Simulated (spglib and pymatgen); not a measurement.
BaPPt in P2₁3

Space group P2₁3 (No. 198); a = 6.587 Å, b = 6.587 Å, c = 6.587 Å, α = 90.00°, β = 90.00°, γ = 90.00°

| atom | site | symmetry | x | y | z |
|---|---|---|---|---|---|
| Ba | 4a | .3. | 0.1390 | 0.1390 | 0.1390 |
| P | 4a | .3. | 0.4154 | 0.4154 | 0.4154 |
| Pt | 4a | .3. | 0.8494 | 0.8494 | 0.8494 |

Problem. List all atoms of the conventional cell.

Solution. 12 atoms, in fractional coordinates:

| atom | x | y | z |
|---|---|---|---|
| Ba | 0.1390 | 0.1390 | 0.1390 |
| Ba | 0.3610 | 0.8610 | 0.6390 |
| Ba | 0.6390 | 0.3610 | 0.8610 |
| Ba | 0.8610 | 0.6390 | 0.3610 |
| P | 0.0846 | 0.5846 | 0.9154 |
| P | 0.4154 | 0.4154 | 0.4154 |
| P | 0.5846 | 0.9154 | 0.0846 |
| P | 0.9154 | 0.0846 | 0.5846 |
| Pt | 0.1506 | 0.3494 | 0.6506 |
| Pt | 0.3494 | 0.6506 | 0.1506 |
| Pt | 0.6506 | 0.1506 | 0.3494 |
| Pt | 0.8494 | 0.8494 | 0.8494 |

Coordinates from mp-21236 of the Materials Project (computed, not measured). Worked out with spglib and pymatgen to 0.01 Å.
